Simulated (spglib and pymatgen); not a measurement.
```yaml
crystal:
  lattice:
    - [-2.82215, 2.82215, 5.57726]
    - [2.82215, -2.82215, 5.57726]
    - [2.82215, 2.82215, -5.57726]
  atoms:
    - { symbol: Fe, position: [0.00000, 0.00000, 0.00000] }
    - { symbol: Cu, position: [0.75000, 0.25000, 0.50000] }
    - { symbol: Cu, position: [0.25000, 0.75000, 0.50000] }
    - { symbol: Ge, position: [0.50000, 0.50000, 0.00000] }
    - { symbol: Se, position: [0.37375, 0.88287, 0.00000] }
    - { symbol: Se, position: [0.11713, 0.11713, 0.49088] }
    - { symbol: Se, position: [0.88287, 0.37375, 0.00000] }
    - { symbol: Se, position: [0.62625, 0.62625, 0.50912] }
```

**Question.** Compute the reciprocal basis b1, b2, b3 (a_i·b_j = 2π δ_ij).

**Answer.** rows in 1/Å:
```
0.0000  1.1132  0.5633
1.1132  0.0000  0.5633
1.1132  1.1132  0.0000
```

Zone volume 1.396 Å⁻³.

**Question.** How many irreducible k-points remain of a Γ-centred 6×6×6 mesh, with time reversal?

**Answer.** 30 of 216.

**Question.** Give a standard band path and its points in this reciprocal basis.

**Answer.** This is not unique; one that fits is the path of Hinuma et al. (seekpath, lattice type tI2): Γ–X, X–P, P–N, N–Γ, Γ–M, M–S, S_0–Γ, X–R, G–M.

```
point       k1      k2       k3
-----  -------  ------  -------
Γ       0.0000  0.0000   0.0000
X       0.0000  0.0000   0.5000
P       0.2500  0.2500   0.2500
N       0.0000  0.5000   0.0000
M       0.5000  0.5000  -0.5000
S       0.3140  0.6860  -0.3140
S_0    -0.3140  0.3140   0.3140
R      -0.1280  0.1280   0.5000
G       0.5000  0.5000  -0.1280
```

Structure: Materials Project mp-1087471, relaxed with DFT. Analysis: spglib and pymatgen, 0.01 Å.
